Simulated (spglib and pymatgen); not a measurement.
Total pair distribution g(r) of the ideal crystal, all pairs weighted alike, broadened by a Gaussian of σ = 0.08 Å:

(r (Å), g(r)): (2.0, 0.00); (2.1, 0.16); (2.2, 1.86); (2.3, 4.51); (2.4, 2.31); (2.5, 0.25); (2.6, 0.15); (2.7, 1.37); (2.8, 2.72); (2.9, 1.16); (3.0, 0.11); (3.1, 0.00); (3.2, 0.00); (3.3, 0.00); (3.4, 0.03); (3.5, 0.53); (3.6, 2.15); (3.7, 1.86); (3.8, 0.72); (3.9, 1.88); (4.0, 3.23); (4.1, 1.45); (4.2, 0.16); (4.3, 0.17); (4.4, 0.30); (4.5, 0.44); (4.6, 1.10); (4.7, 0.84); (4.8, 1.40); (4.9, 3.05); (5.0, 1.88); (5.1, 0.31); (5.2, 0.05); (5.3, 0.41); (5.4, 1.11); (5.5, 0.77); (5.6, 0.40); (5.7, 0.16); (5.8, 0.26); (5.9, 0.99); (6.0, 1.23)

Q: Which structure gives this pair distribution?
(A) TmSeF, P6₃/mmc (No. 194), a = b = 4.0054 Å, c = 17.5320 Å, α = β = 90.00°, γ = 120.00°
(B) TmTlSe2, R-3m, hexagonal axes (No. 166), a = b = 4.1112 Å, c = 23.2025 Å, α = β = 90.00°, γ = 120.00°
(C) TmAgSe2, P2₁2₁2₁ (No. 19), a = 4.1735 Å, b = 6.8015 Å, c = 13.6128 Å, α = β = γ = 90.00°
(D) Tm2MgSe4, Fd-3m, origin choice 1 (No. 227), a = b = c = 11.4993 Å, α = β = γ = 90.00°

A: A, TmSeF, P6₃/mmc (No. 194), a = b = 4.0054 Å, c = 17.5320 Å, α = β = 90.00°, γ = 120.00°

Other candidates: Tm2MgSe4, DFT-relaxed, Materials Project mp-15802; TmTlSe2, DFT-relaxed, Materials Project mp-1067280; TmAgSe2, DFT-relaxed, Materials Project mp-1188652.

The structure is the DFT-relaxed one (GGA, GGA+U or r2SCAN) of Materials Project entry mp-1207668. Worked out with spglib and pymatgen to 0.01 Å.
